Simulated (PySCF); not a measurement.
Gas-phase reaction: B2H6 + CH2FCF3 → 2 BH2F + CH3CHF2

Computed with PySCF (xtb for GFN2) and rigid-rotor harmonic-oscillator thermochemistry at 1 bar. † marks an energy on the PBE0/def2-TZVP geometry and frequencies; other levels use their own. MP2 and CCSD(T) freeze the core. All species are closed-shell singlets. B3LYP is the form with VWN-RPA correlation. BH2F: computed as isolated molecules; such fragments, hydroxides, amides, oligomers or adducts are transient or little studied in the gas. MP2 isn't extrapolated to the basis-set limit. CCSD(T) isn't extrapolated to the basis-set limit.

```tsv
level	ΔH°(298 K), kJ
B3LYP/def2-TZVP†	-267
BLYP/def2-TZVP†	-272
CCSD(T)/def2-SVP†	___
CCSD(T)/def2-TZVPP†	___
GFN2-xTB	-271
M06-2X/def2-TZVP†	___
MP2/def2-SVP†	-264
MP2/def2-TZVPP†	-258
PBE0/def2-SVP†	-211
PBE0/def2-TZVP	___
```

Question: What belongs in the gaps?

Answer: 
- CCSD(T)/def2-SVP†, ΔH°(298 K), kJ: -256
- CCSD(T)/def2-TZVPP†, ΔH°(298 K), kJ: -250
- M06-2X/def2-TZVP†, ΔH°(298 K), kJ: -246
- PBE0/def2-TZVP, ΔH°(298 K), kJ: -219
